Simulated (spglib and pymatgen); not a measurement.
**TmMoClO₄ in C2/m**

Space group C2/m (No. 12); a = 10.2168 Å, b = 7.2414 Å, c = 6.8760 Å, α = γ = 90.00°, β = 107.54°

| atom | site | symmetry | x | y | z |
|---|---|---|---|---|---|
| Tm | 4i | m | 0.2217 | 0.0000 | 0.1127 |
| Mo | 4i | m | 0.1378 | 0.5000 | 0.2691 |
| Cl | 4i | m | 0.0104 | 0.0000 | 0.7684 |
| O | 4i | m | 0.2935 | 0.0000 | 0.4620 |
| O | 8j | 1 | 0.2008 | 0.3071 | 0.1537 |
| O | 4i | m | 0.4550 | 0.0000 | 0.1996 |

Q: Decompose the zone-centre vibrations into irreducible representations and say which are IR or Raman active.

A: Point group 2/m, 14 atoms in the primitive cell, 42 modes. Γ = 13Ag + 8Bg + 8Au + 13Bu. Acoustic: Au + 2Bu. IR active: 7Au + 11Bu. Raman active: 13Ag + 8Bg. Silent: none. (Labels as in phonopy's character tables, standard setting.)

The structure is the DFT-relaxed one (GGA, GGA+U or r2SCAN) of Materials Project entry mp-559178. By spglib and pymatgen, symprec 0.01 Å.
